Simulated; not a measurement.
Unnamed-code run on K₂PdF₆ (P-3m1, 9 atoms in the cell): self-consistent single point.

Computed with r2SCAN-D3BJ-ATM, default PAW files made with PBE (plane waves; the unnamed code).

```yaml
crystal:
  lattice:
    - [5.69203, 0.00000, 0.00000]
    - [-2.84601, 4.92944, 0.00000]
    - [0.00000, 0.00000, 4.60172]
  atoms:
    - { symbol: K, position: [0.33333, 0.66667, 0.71692] }
    - { symbol: K, position: [0.66667, 0.33333, 0.28308] }
    - { symbol: Pd, position: [0.00000, 0.00000, 0.00000] }
    - { symbol: F, position: [0.83642, 0.16358, 0.77271] }
    - { symbol: F, position: [0.16358, 0.83642, 0.22729] }
    - { symbol: F, position: [0.83642, 0.67284, 0.77271] }
    - { symbol: F, position: [0.16358, 0.32716, 0.22729] }
    - { symbol: F, position: [0.32716, 0.16358, 0.77271] }
    - { symbol: F, position: [0.67284, 0.83642, 0.22729] }
```

Reference input (self-consistent single point, DFT, r2SCAN, plane waves, default PAW files made with PBE): kpoints.mp_grid.grid = 5 5 5; hamiltonian.xc = r2scan; hamiltonian.pseudopotentials = {kind: paw} (the program's default PAW files); scf.occupations.method = fixed. This run's input differs from it in these lines:

```diff
@@ -20,2 +20,3 @@
   xc: r2scan
+  dispersion: d3bjatm
   pseudopotentials: { kind: paw }
```

Log, with long lists cut:

```
SCF iter   1: F=—  HF=-14933.272588 eV  |F-HF|=—  |Δ(HF+E_count)|=         —  Δρ=1.26e-2  dr2=1.72e-1  dr2_τ=3.59e-1  ethr=1.77e-3  ⟨swp⟩=5.0  Hψ=3024  notcnv=0  defer=132
all-band conjugate gradients solve this SCF's bands
preconditioner: auto → Resta (q_TF=auto, 2.508 Å⁻¹)
SCF iter   2: F=—  HF=-14933.373979 eV  |F-HF|=—  |Δ(HF+E_count)|=   1.01e-1  Δρ=6.46e-3  dr2=3.08e-2  dr2_τ=1.10e-2  ethr=2.21e-4  ⟨swp⟩=2.0  Hψ=1729  notcnv=0  defer=133
   [... lines left out ...]
SCF iter   5: F=—  HF=-14933.369747 eV  |F-HF|=—  |Δ(HF+E_count)|=   1.51e-5  Δρ=1.43e-4  dr2=1.51e-5  dr2_τ=2.73e-6  ethr=2.19e-7  ⟨swp⟩=2.0  Hψ=1604  notcnv=0  defer=133
SCF iter   6: F=—  HF=-14933.369885 eV  |F-HF|=—  |Δ(HF+E_count)|=   1.38e-4  Δρ=2.60e-5  dr2=7.45e-7  dr2_τ=2.84e-7  ethr=1.93e-8  ⟨swp⟩=3.1  Hψ=1917  notcnv=0  defer=90
SCF iter   7: F=-14933.369886 eV  HF=-14933.369886 eV  |F-HF|=5.23e-8  |Δ(HF+E_count)|=   5.86e-7  Δρ=7.01e-6  dr2=5.22e-8  dr2_τ=7.93e-9  ethr=1.28e-10  ⟨swp⟩=12.9  Hψ=4757  notcnv=0
SCF 1 converged in 7 iterations: F = -14933.369886 eV  dr2 = 5.22e-8
Free energy (F): -14933.369886 eV
Internal energy: -14933.369886 eV  (E = F + TS)
E sigma→0 (E₀):  -14933.369886 eV
Fermi energy:    2.934717 eV
--- Forces (eV/Å), atoms counted from 1 ---
  atom   1  K      0.00000000     0.00000000    -0.00249958
  atom   2  K      0.00000000    -0.00000000     0.00249958
  atom   3  Pd     0.00000000     0.00000000     0.00000000
  atom   4  F      0.07977301    -0.04605697     0.05435400
  atom   5  F     -0.07977301     0.04605697    -0.05435400
  atom   6  F      0.00000000     0.09211394     0.05435400
  atom   7  F      0.00000000    -0.09211394    -0.05435400
  atom   8  F     -0.07977301    -0.04605697     0.05435400
  atom   9  F      0.07977301     0.04605697    -0.05435400
--- Stress (GPa, compression-positive) ---
       -0.680336       0.000000       0.000000
       -0.000000      -0.680336       0.000000
        0.000000       0.000000      -0.676258
  P = ⅓ Tr σ = -0.6790 GPa (-6.790 kbar)
  The stress holds the Pulay correction. Without it, at fixed plane waves, as pw.x and ABINIT print it: P = -0.8146 GPa
```

The run converged in 7 iterations. Against the reference run the pressure goes from -0.13 to -0.68 GPa, the largest force stays at 0.107 eV/Å and the gap on the mesh stays at 2.635 eV.

The starting cell comes from a database of computed structures (which also holds hypothetical and non-ambient phases and stackings), without a prior relaxation at this level. The unnamed code's pressure includes its estimate of the finite-basis (Pulay) stress.

Keys are those of the unnamed code.
